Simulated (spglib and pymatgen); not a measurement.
An unreduced description of a crystal follows.

```yaml
crystal:
  lattice:
    - [-2.07168, 2.07168, 4.94494]
    - [0.00000, 4.14336, 0.00000]
    - [0.00000, 4.14336, -9.88988]
  atoms:
    - { symbol: Cu, position: [0.46632, 0.79194, 0.73143] }
    - { symbol: Cu, position: [0.46632, 0.29194, 0.23143] }
    - { symbol: La, position: [0.46632, 0.04194, 0.98143] }
    - { symbol: Si, position: [0.46632, 0.41857, 0.60480] }
    - { symbol: Si, position: [0.46632, 0.66531, 0.35806] }
```

Question: Reduce this cell to its standard setting and name the space group.

Answer: Tetragonal, point group 4/mmm, Pearson symbol tI10; the primitive cell holds 5 atoms. Sites, in one of the equivalent choices of origin:

Space group I4/mmm (No. 139); a = 4.1434 Å, b = 4.1434 Å, c = 9.8899 Å, α = 90.00°, β = 90.00°, γ = 90.00°

```
atom  site  symmetry       x       y       z
----  ----  --------  ------  ------  ------
La      2a     4/mmm  0.0000  0.0000  0.0000
Si      4e       4mm  0.0000  0.0000  0.3766
Cu      4d      -4m2  0.0000  0.5000  0.2500
```

Structure: Materials Project mp-3995, relaxed with DFT. (spglib and pymatgen; tolerance 0.01 Å.)
